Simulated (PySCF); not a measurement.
Gas-phase reaction: 2 CH3CF3 + 2 C4H6 (butadiene) → 3 CH2CF2 + 6 CH2

Energies from PySCF, thermal terms from the rigid-rotor harmonic-oscillator model, ideal gas at 1 bar. † marks an energy on the PBE0/def2-TZVP geometry and frequencies; other levels use their own. MP2 and CCSD(T) freeze the core. 6-31G* has spherical d functions here. Open shells (unrestricted): CH2 (multiplicity 3); the rest are closed-shell singlets. B3LYP is the form with VWN-RPA correlation. MP2 isn't extrapolated to the basis-set limit; its ΔH°(298 K) is 2530.4 kJ in def2-SVP and 2583.3 kJ in def2-TZVPP. CCSD(T) isn't extrapolated to the basis-set limit; its ΔH°(298 K) is 2489.7 kJ in def2-SVP and 2515.5 kJ in def2-TZVPP. The harmonic model lacks anharmonicity and excited electronic states, which grow with temperature; levels with a mode under 35 cm⁻¹ are left out. Internal rotation in CH3CF3, C4H6 (butadiene) is treated as a harmonic vibration of one conformer, which makes the entropy rough.

```tsv
level	ΔE electronic, kJ	ΔH°(298 K), kJ	ΔS°(298 K), J/K	ΔG°(1200 K), kJ
B3LYP/6-31G*	2676	2552	843	1519
BLYP/def2-TZVP†	2591	2468	840	1439
CCSD(T)/def2-SVP†	2613	2490	840	1461
HF/def2-TZVP†	1873	1750	840	721
MP2/def2-TZVPP†	2706	2583	840	1554
PBE/def2-TZVP†	2673	2550	840	1521
PBE0/def2-QZVP†	2626	2503	840	1474
PBE0/def2-SVP†	2675	2552	840	1523
```
ΔH° is lowest at HF/def2-TZVP† and highest at MP2/def2-TZVPP†. No reference value is set beside these.
